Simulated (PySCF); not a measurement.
C2H3ClO2Si, SMILES [SiH]1(Cl)OC=CO1.

The structure is a stationary point at PBE0-D3(BJ)/def2-SVP. The structure was generated by enumeration, and PubChem lists no compound with its InChIKey, so it may never have been made.

Two levels are set side by side: PBE/def2-TZVP (PySCF) and B3LYP/def2-TZVP (PySCF). Same geometry, gas phase. Differences are taken from unrounded values.

| quantity | B3LYP |
|---|---|
| orbital gap (eV) | 6.30 |
| highest occupied level (eV) | -6.33 |
| lowest empty level (eV) | -0.03 |
| dipole moment (D) | 1.02 |
| mean polarisability (bohr³) | 59.2 |

Task: What does PBE give, and how far is it from B3LYP? (Estimate from the structure and the level; the computed values follow.)

Result: 
```csv
quantity,PBE,PBE minus B3LYP
orbital gap (eV),4.59,-1.71
highest occupied level (eV),-5.34,0.99
lowest empty level (eV),-0.75,-0.72
dipole moment (D),0.93,-0.09
mean polarisability (bohr³),61.3,2.0
```

PBE's occupied levels lie high since its potential decays too fast outside the molecule; exact exchange lowers them and widens the gap. PBE's more diffuse valence density responds more strongly to a field. Differences between two approximate levels are no errors against the true value.

Rough cost on one machine, each run with all the roots and properties that it gave: B3LYP against PBE within a factor of 2.
